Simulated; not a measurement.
Input file for the program: R-PBE0/def2-TZVPPD on PH3 (SMILES P) with ghost functions, monomers drawn apart or pushed together. Files ending in .json are basis or fitting sets from the Basis Set Exchange.

Input for the program:
```yaml
crystal:
  periodic: [false, false, false]
  atoms:
    - {symbol: P, position_ang: [-0.56684212, -0.29835991, 0.01333180]}
    - {symbol: H, position_ang: [-0.58361904, -0.45658867, -1.39713264]}
    - {symbol: H, position_ang: [-1.60489288, 0.66495998, 0.01556247]}
    - {symbol: H, position_ang: [0.46467705, 0.67164931, -0.00980295]}
basis:
  gaussian:
    orbitals: def2-TZVPPD.json
    ghost_atoms:
      - {symbol: C, position_ang: [-0.53946412, -0.81345071, 3.47981322]}
      - {symbol: Cl, position_ang: [-0.53653476, 0.92393375, 3.02225699]}
      - {symbol: H, position_ang: [-0.54399519, -1.39822763, 2.56502630]}
      - {symbol: H, position_ang: [0.35485733, -1.01169361, 4.06243627]}
      - {symbol: H, position_ang: [-1.43097641, -1.00717578, 4.06825694]}
hamiltonian:
  xc: {name: PBE0}
scf: {lower_state_search: off}
```

### Question
Give the final energy of this run.

### Answer
-343.0172 hartree.
